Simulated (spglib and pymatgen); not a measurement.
```
CELL_PARAMETERS angstrom
      9.55279     0.00000     0.00000
     -4.77640     8.27296     0.00000
      0.00000     0.00000     6.15679
ATOMIC_POSITIONS crystal
  Dy 0.37352 0.14832 0.77536
  Dy 0.22520 0.37352 0.27536
  Dy 0.85168 0.22520 0.77536
  Dy 0.62648 0.85168 0.27536
  Dy 0.77480 0.62648 0.77536
  Dy 0.14832 0.77480 0.27536
  Al 0.66667 0.33333 0.34943
  Al 0.33333 0.66667 0.84943
  Co 0.00000 0.00000 0.92882
  Co 0.00000 0.00000 0.42882
  S  0.22287 0.09261 0.17655
  S  0.13026 0.22287 0.67655
  S  0.90739 0.13026 0.17655
  S  0.77713 0.90739 0.67655
  S  0.86974 0.77713 0.17655
  S  0.09261 0.86974 0.67655
  S  0.51635 0.42648 0.50555
  S  0.08987 0.51635 0.00555
  S  0.57352 0.08987 0.50555
  S  0.48365 0.57352 0.00555
  S  0.91013 0.48365 0.50555
  S  0.42648 0.91013 0.00555
  S  0.66667 0.33333 0.98683
  S  0.33333 0.66667 0.48683
```

Compute the reciprocal basis b1, b2, b3 (a_i·b_j = 2π δ_ij).

rows in 1/Å:
```
0.6577  0.3797  0.0000
0.0000  0.7595  0.0000
0.0000  0.0000  1.0205
```

Zone volume 0.5098 Å⁻³.

How many irreducible k-points remain of a Γ-centred 6×6×7 mesh, with time reversal?

32 of 252.

Give a standard band path and its points in this reciprocal basis.

One answer among several that fit: the path of Hinuma et al. (seekpath, lattice type hP2): Γ–M, M–K, K–Γ, Γ–A, A–L, L–H, H–A, L–M, H–K.

```tsv
point	k1	k2	k3
Γ	0.0000	0.0000	0.0000
M	0.5000	0.0000	0.0000
K	0.3333	0.3333	0.0000
A	0.0000	0.0000	0.5000
L	0.5000	0.0000	0.5000
H	0.3333	0.3333	0.5000
```

The structure is the DFT-relaxed one (GGA, GGA+U or r2SCAN) of Materials Project entry mp-1191595. Analysis: spglib and pymatgen, 0.01 Å.
